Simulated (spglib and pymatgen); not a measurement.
```
CELL_PARAMETERS angstrom
      0.00000     9.58963     5.19242
      7.89222     0.00000     5.19242
      7.89222     9.58963     0.00000
ATOMIC_POSITIONS crystal
  Ba 0.62420 0.01660 0.01060
  Ba 0.01660 0.62420 0.34860
  Ba 0.90140 0.23940 0.23340
  Ba 0.23940 0.90140 0.62580
  Ba 0.83820 0.83820 0.66180
  Ba 0.58820 0.58820 0.41180
  Ba 0.09960 0.35000 0.68200
  Ba 0.35000 0.09960 0.86840
  Ba 0.38160 0.56800 0.90000
  Ba 0.56800 0.38160 0.15040
  P  0.53200 0.96300 0.61300
  P  0.96300 0.53200 0.89200
  P  0.35800 0.63700 0.28700
  P  0.63700 0.35800 0.71800
  P  0.02510 0.19530 0.53070
  P  0.19530 0.02510 0.24890
  P  0.00110 0.71930 0.05470
  P  0.71930 0.00110 0.22490
  P  0.75200 0.44240 0.76760
  P  0.44240 0.75200 0.03800
  P  0.21200 0.48240 0.80760
  P  0.48240 0.21200 0.49800
  P  0.97320 0.97320 0.02680
  P  0.22320 0.22320 0.27680
  P  0.25590 0.80670 0.39090
  P  0.80670 0.25590 0.54650
  P  0.70350 0.85910 0.44330
  P  0.85910 0.70350 0.99410
```

Convert this structure to an XYZ file.


```xyz
28
Lattice="0.0000 9.5896 5.1924 7.8922 0.0000 5.1924 7.8922 9.5896 0.0000" Properties=species:S:1:pos:R:3 pbc="T T T"
Ba     0.2147     6.0875     3.3273
Ba     7.6775     3.5021     3.3273
Ba     3.7314    10.8823     5.9235
Ba    12.0530     8.2969     5.9235
Ba    11.8383    14.3844     8.7046
Ba     7.8922     9.5896     6.1084
Ba     8.1448     7.4953     2.3345
Ba     7.6397    11.6840     2.3345
Ba    11.5858    12.2901     4.9307
Ba     4.1987     6.8892     4.9307
P     12.4381    10.9801     7.7627
P     11.2385    17.7888     7.7627
P      7.2924     6.1853     5.1665
P      8.4920    12.9939     5.1665
P      5.7297     5.3299     1.1444
P      2.1625     4.2597     1.1444
P      6.1086     0.5351     3.7406
P      1.7836     9.0545     3.7406
P      9.5496    14.5724     6.2018
P      6.2348     4.6069     6.2018
P     10.1810     9.7776     3.6056
P      5.6035     9.4017     3.6056
P      7.8922     9.5896    10.1065
P      3.9461     4.7948     2.3179
P      9.4517     6.2026     5.5175
P      6.3327    12.9767     5.5175
P     10.2788    10.9974     8.1137
P     13.3978    17.7715     8.1137
```

The structure is the DFT-relaxed one (GGA, GGA+U or r2SCAN) of Materials Project entry mp-567378. By spglib and pymatgen, symprec 0.01 Å.
